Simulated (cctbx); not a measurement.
## Diagnosing a refinement

Cell a = 7.0220 Å, b = 7.2040 Å, c = 7.3940 Å, α = 90.91°, β = 117.62°, γ = 118.82°; space group P-1 (no. 2). The compound is Co4NiS8.

Simulated single-crystal data (cctbx): Mo Kα, λ = 0.71073 Å, to d = 0.7 Å, 95 % of the full sphere, strongest reflection 5000 counts, noise from counting, a 1.5 % proportional error and a noise floor of 2 counts (s.d.); no absorption.

An isotropic refinement with weights 1/σ² prints:

```text
Rint 0.041, 1684 unique reflections to 0.70 A
cycle     R1     wR2    GooF  max shift (A)
   1  0.2845  0.4740   4.844   0.26385
  12  0.0504  0.1093   1.117   0.06292
final R1 0.0504 wR2 0.1092 GooF 1.116  parameters 25  data/parameter 67.4
atom        x        y        z      Ueq    occ   su(xyz)  su(Uiso or U11)
Ni1    0.50000  0.00000  0.00000   0.0220  1.000  0.00000  0.0003
Co1    0.00000  0.50000  0.00000   0.0265  1.000  0.00000  0.0003
Co2    0.50000  0.50000  0.00000   0.0262  1.000  0.00000  0.0003
Co3    0.00000  0.00000  0.00000   0.0259  1.000  0.00000  0.0003
Co4    0.00000  0.50000  0.50000   0.0277  1.000  0.00000  0.0003
S1     0.45361  0.73079  0.18631   0.0333  1.000  0.00038  0.0004
S2     0.96623  0.24324  0.21072   0.0320  1.000  0.00038  0.0004
S3     0.47578  0.23285  0.20170   0.0283  1.000  0.00036  0.0004
S4     0.94660  0.71873  0.19423   0.0264  1.000  0.00034  0.0004
S5     1.15020  0.83164  0.14924   1.0000  1.000  0.00887  0.0394
difference map: max 1.24 min -1.91 rms 0.32
Q1    0.1439  0.6693  0.8212    2    1.29  1.16 A from S2
Q2    0.4057  0.6458  0.6901    2    1.15  0.87 A from S3
Q3    0.9950  0.4943  0.4112    2    1.14  0.64 A from Co4
Q4    0.1278  0.8523  0.7531    2    1.12  0.84 A from S2
Q5    0.4220  0.2120  0.8592    2    1.09  0.99 A from S1
Q6    0.4878  0.7546  0.8801    2    1.08  0.75 A from S3
```

Q: Accept it or mend it, and why?

Mend it. The fault: spurious atom: S5. Against the right model at the same level, R1 goes from 0.0449 to 0.0504 and GooF from 0.94 to 1.12 and S5 takes U = the program's ceiling. A site with no density behind it hides by a very large U or drifts. The fit had not settled when the cycles ran out.

The compound is Co4NiS8. The right model at the same level gives:

```text
Rint 0.041, 1684 unique reflections to 0.70 A
cycle     R1     wR2    GooF  max shift (A)
   1  0.1503  0.2859   2.919   0.08865
   2  0.0449  0.0920   0.939   0.00003
final R1 0.0449 wR2 0.0920 GooF 0.939  parameters 21  data/parameter 80.2
atom        x        y        z      Ueq    occ   su(xyz)  su(Uiso or U11)
Ni1    0.50000  0.00000  0.00000   0.0222  1.000  0.00000  0.0002
Co1    0.00000  0.50000  0.00000   0.0267  1.000  0.00000  0.0003
Co2    0.50000  0.50000  0.00000   0.0265  1.000  0.00000  0.0002
Co3    0.00000  0.00000  0.00000   0.0261  1.000  0.00000  0.0002
Co4    0.00000  0.50000  0.50000   0.0279  1.000  0.00000  0.0003
S1     0.45342  0.73090  0.18620   0.0335  1.000  0.00032  0.0003
S2     0.96613  0.24320  0.21054   0.0322  1.000  0.00032  0.0003
S3     0.47579  0.23271  0.20170   0.0285  1.000  0.00030  0.0003
S4     0.94662  0.71872  0.19428   0.0266  1.000  0.00029  0.0003
difference map: max 1.20 min -1.26 rms 0.28
Q1    0.3004  0.0640  0.1561    2    1.25  1.13 A from S3
Q2    0.1437  0.6695  0.8217    2    1.22  1.16 A from S2
Q3    0.4056  0.6457  0.6900    2    1.04  0.87 A from S3
Q4    0.1281  0.8526  0.7534    2    1.02  0.85 A from S2
Q5    0.1387  0.9361  0.8531    2    0.99  1.08 A from S2
Q6    0.4221  0.2118  0.8594    2    0.98  0.99 A from S1
```

Isotropic U is held between 0.0001 and 1 Å² by the program, and listed peak heights are interpolated, so they can pass the grid's maximum.

This is a model crystal, built by substitution and not relaxed, with assumed displacement parameters.

What the underlying runs cost (cctbx, Co4NiS8), all on 1 thread of Arm Neoverse V2, shared host:

| run | wall time |
| --- | --- |
| refinement | 0.41 s |
| refinement (altered settings) | 0.94 s |

[Middle refinement cycles are left out of these outputs.]

[Logs are printed without paths, hosts, clocks, repeated set-up lines and the standing remarks that a program may print on its own settings, such as how far it seeks lower states.]
